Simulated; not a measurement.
Planning a run of the program on KCl (Sylvite). The input:

```yaml
crystal:
  lattice:
    - [0.0, 3.14647, 3.14647]
    - [3.14647, 0.0, 3.14647]
    - [3.14647, 3.14647, 0.0]
  atoms:
    - { symbol: K, position: [0.0, 0.0, 0.0] }
    - { symbol: Cl, position: [0.5, 0.5, 0.5] }
kpoints:
  mp_grid: { grid: [8, 8, 8] }
hamiltonian:
  xc: pbe
scf:
  occupations: { method: fixed }
gw:
  n_empty_bands: 42
  ecut_chi: 110
  qp_bands: [v1, c1]
  qp_kpoints: []
  bse:
    transition_bands: [v3, c2]
    qp_source: scissors
    spin: singlet
    broadening: 0.05
    e_max: 11
    de: 0.1
    n_excitons: 8
    scissors: 2.823
```

```sh
dft run input.yaml --threads 3 --pin off --max-ram 92160MiB --backend cuda --events-out ev --progress --plain --runs-dir out --devices 1 --max-vram 13GiB
```

Question: How long will it take on 1 × NVIDIA H100 80GB HBM3 (shared by 6 runs) with 3 threads of AMD EPYC 7R13 (Zen 3), shared host, and how much memory?

It took 20 s; on shared hardware allow 9.8 s to 39 s. Peak host memory was 1.3 GiB. The sizes that set the cost: 1243 plane waves a state, 29 irreducible k points, 50 bands summed, 169 plane waves in the screening, 3078 rows in the electron-hole matrix and 6 SCF cycles.

The kernel grows as the square of the matrix size, and full diagonalisation as its cube.

[Paths, hosts, dates, memory and timing lines, banners, echoed tables and standing remarks are left out of the program output.]

[Logs are printed without paths, hosts, clocks, repeated set-up lines and the standing remarks that a program may print on its own settings, such as how far it seeks lower states.]

[Runs of the session that timed out or met a known fault of the program may be left out.]

[Cells called generated may have been cut or substituted from an entry of the Crystallography Open Database or the Materials Project.]

[Hosts, paths, dates, database ids (printed as entryN), source tags and the programs' standing remarks are cut or masked in the printed files.]
